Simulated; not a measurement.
Au(CNMe) (C2H3AuN), SMILES C[N+]#[C-]->[Au+], charge +1, multiplicity 1.

Geometry: r2SCAN-D4/def2-SVP. The spin state was assumed, not searched. The isomer is the one that the SMILES or the coordinates give; other isomers of the formula were not compared. The def2 effective core potentials stand for the cores of Au; spin–orbit coupling is left out.

Two levels are set side by side: PBE/def2-SVPD and CAM-B3LYP/def2-SVPD. Energy differences of separate SCF runs at the same geometry; the states with an electron removed or added have multiplicity 2 and 2. Differences are taken from unrounded values.

```csv
quantity,PBE
vertical ionisation energy (eV),16.29
vertical electron affinity (eV),6.21
vertical singlet–triplet gap (eV),3.50
```

**Question.** These are the PBE values. What does CAM-B3LYP give? (An estimate is asked for; the answer gives what the named calculation found.)

**Answer.** 
```json
[
 {"quantity": "vertical ionisation energy (eV)", "CAM-B3LYP": "16.52", "PBE minus CAM-B3LYP": "-0.24"},
 {"quantity": "vertical electron affinity (eV)", "CAM-B3LYP": "6.14", "PBE minus CAM-B3LYP": "0.08"},
 {"quantity": "vertical singlet–triplet gap (eV)", "CAM-B3LYP": "3.46", "PBE minus CAM-B3LYP": "0.04"}
]
```

Here PBE gives about what the other level gives.
